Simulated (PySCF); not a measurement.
Gas-phase reaction: Mg + 2 HBr = MgBr₂ + H₂

Method: PySCF energies plus ideal-gas RRHO corrections (1 bar). 'Table' is the NASA 1993 thermochemical table (part measured, part estimated). S°(298 K) at PBE0/def2-TZVP differs from the NASA 1993 table for MgBr₂ (-5 J/mol/K); whether the harmonic model or the table's entry is off was not settled. † marks an energy on the PBE0/def2-TZVP geometry and frequencies; other levels use their own. CCSD(T) freezes the core. 6-31G* has spherical d functions here. All species are closed-shell singlets. B3LYP is the form with VWN-RPA correlation. For Mg the outer core is correlated in a valence basis, which is rough. Br: all electrons, no relativistic terms. CCSD(T) isn't extrapolated to the basis-set limit; its ΔH°(298 K) is -344.2 kJ in def2-SVP and -345.2 kJ in def2-TZVPP. The harmonic model lacks anharmonicity and excited electronic states, which grow with temperature; levels with a mode under 35 cm⁻¹ are left out. Soft modes under 120 cm⁻¹ make the harmonic entropy rough for MgBr₂. The table's entry may be an old estimate for MgBr₂ (not checked at source).

log10 K (1 bar standard state):

```tsv
T (K)	table	B3LYP/6-31G*	BLYP/def2-TZVP†	CCSD(T)/def2-SVP†
500	33.5	32.0	29.0	29.8
600	27.0	25.6	23.1	23.8
1400	8.5	7.7	6.7	7.0
2000	4.4	3.7	3.0	3.2
2500	2.4	1.9	1.3	1.5
```
Ten kJ in ΔG° is worth 1.04 decades in K at 500 K and 0.21 at 2500 K.
